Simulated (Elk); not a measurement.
A self-consistent single point of TiN (Fm-3m, 2 atoms in the cell) with Elk.

Computed with PBE, all-electron FP-LAPW, Elk's shipped species files, APW+lo basis with extra local orbitals in Elk 10.2.4.

The change in words: lattice scaled by 0.98. Reference geometry:
```yaml
crystal:
  lattice:
    - [0.00000, 2.14141, 2.14141]
    - [2.14141, 0.00000, 2.14141]
    - [2.14141, 2.14141, 0.00000]
  atoms:
    - { symbol: Ti, position: [0.00000, 0.00000, 0.00000] }
    - { symbol: N, position: [0.50000, 0.50000, 0.50000] }
```

Reference input (self-consistent single point, DFT, PBE, all-electron FP-LAPW, Elk's shipped species files, APW+lo basis with extra local orbitals): xctype = 20; rgkmax = 8; stype = 3; swidth = 0.00183747 Ha; ngridk = 17 17 17; gmaxvr = 14 1/bohr; nxlo = 2; lorbcnd = true; lmaxi = 2. This run's input differs from it in these lines:

```diff
@@ -31,5 +31,5 @@
 avec
-    0.0000000000    2.1414070000    2.1414070000
-    2.1414070000    0.0000000000    2.1414070000
-    2.1414070000    2.1414070000    0.0000000000
+    0.0000000000    2.0985790000    2.0985790000
+    2.0985790000    0.0000000000    2.0985790000
+    2.0985790000    2.0985790000    0.0000000000
```

Log, with long lists cut:

```
│ Self-consistent loop started │
│ Loop number : 1 │
 total energy                :     -908.658892112
│ Loop number : 2 │
 total energy                :     -908.739633519
RMS change in Kohn-Sham potential (target) :    1.771728421     (  0.1000000000E-05)
Absolute change in total energy (target)   :   0.8074140665E-01 (  0.1000000000E-03)
│ Loop number : 3 │
 total energy                :     -908.687840232
RMS change in Kohn-Sham potential (target) :    1.748106921     (  0.1000000000E-05)
Absolute change in total energy (target)   :   0.3160793512E-01 (  0.1000000000E-03)
│ Loop number : 4 │
   [... lines left out ...]
Absolute change in total energy (target)   :   0.9981729852E-04 (  0.1000000000E-03)
│ Loop number : 15 │
 total energy                :     -908.770628906
RMS change in Kohn-Sham potential (target) :   0.3106438794E-05 (  0.1000000000E-05)
Absolute change in total energy (target)   :   0.7574094036E-04 (  0.1000000000E-03)
│ Loop number : 16 │
 total energy                :     -908.770601706
RMS change in Kohn-Sham potential (target) :   0.8530418666E-06 (  0.1000000000E-05)
Absolute change in total energy (target)   :   0.4613502995E-04 (  0.1000000000E-03)
Convergence targets achieved

│ Loop number : 17 │

Energies :
 Fermi                       :     0.471896990831
 total energy                :     -908.770598425

Density of states at Fermi energy :    20.88526244
 (states/Hartree/unit cell)

Estimated indirect band gap :   0.1103576103E-02
 from k-point     11 to k-point     24
Estimated direct band gap   :   0.3523984307E-02
 at k-point     11

Charges :
 core                        :    12.00000000
 valence                     :    17.00000000
 interstitial                :    2.464238288
 muffin-tins (core leakage)
  species :    1 (Ti)
   atom    1                 :    20.24506012     (  0.3729271114E-08)
  species :    2 (N)
   atom    1                 :    6.290701596     (  0.6749043213E-06)
 total in muffin-tins        :    26.53576171
 total calculated charge     :    29.00566803
 total charge                :    29.00000000
 error                       :   0.5668027669E-02

│ Self-consistent loop stopped │
```

The run converged in 17 iterations. The count includes the last loop, which Elk runs after its targets are met. 

The starting cell comes from a database of computed structures (which also holds hypothetical and non-ambient phases and stackings), without a prior relaxation at this level. Its lattice was rescaled by a random factor within 2.5 % of one. For this run, on top of that: lattice scaled by 0.98. Spin polarisation is off, so a magnetic state, if there is one, cannot be reached. Values depend on the basis (sphere radii, cutoffs, local orbitals), which need not be converged. The log's line on a gap gives a spacing of levels on this mesh, which the program prints for metals too.

Cost on one core of a shared machine: roughly 60 s.
